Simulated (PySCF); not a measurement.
Computed shifts of a molecule C₈H₈, PBE/pcSseg-1 (PySCF), GIAO, gas phase, equivalent atoms averaged, in ppm (number of nuclei): ¹³C: 149.4 (2), 138.5 (4), 125.1 (2). ¹H: 6.85 (4), 5.67 (4). References: ¹³C against TMS (σ = 182.0 ppm); ¹H against TMS (σ = 31.49 ppm), references at their B3LYP-D3(BJ)/def2-TZVP geometries, non-relativistic. Geometry optimised at PBE-D3(BJ)/def2-SVP. Other conformers were not sampled.

**Question.** Pick the molecule that these values belong to.
(A) C=c1ccc(=C)cc1
(B) C=C=C1C=CCC1=C
(C) CC#CC1C=CC=C1
(D) C#CCC#CC(=C)C

**Answer.** A, C=c1ccc(=C)cc1
